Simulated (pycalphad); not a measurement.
**Effect of Zn content in Sn-Zn**

Computed with pycalphad from the COST 507 light-alloy database (1999), at 1 atm. These are 1990s assessments: newer ones move some temperatures and phases. Phase fractions are per mole of atoms.

| alloy | liquidus (K) | first solid | solidus (K) | phases at 320 K |
|---|---|---|---|---|
| Sn-13.33Zn (at.%) | ? | ? | 472 | ? |
| Sn-39.98Zn (at.%) | 582 | hcp (Zn) | 472 | bct (Sn) 0.60, hcp (Zn) 0.40 |
| Sn-53.3Zn (at.%) | 615 | hcp (Zn) | 472 | hcp (Zn) 0.53, bct (Sn) 0.47 |
| Sn-79.95Zn (at.%) | 645 | hcp (Zn) | 472 | hcp (Zn) 0.80, bct (Sn) 0.20 |

What belongs in the gaps?


- Sn-13.33Zn (at.%), liquidus (K): 472
- Sn-13.33Zn (at.%), first solid: bct (Sn)
- Sn-13.33Zn (at.%), phases at 320 K: bct (Sn) 0.87, hcp (Zn) 0.13
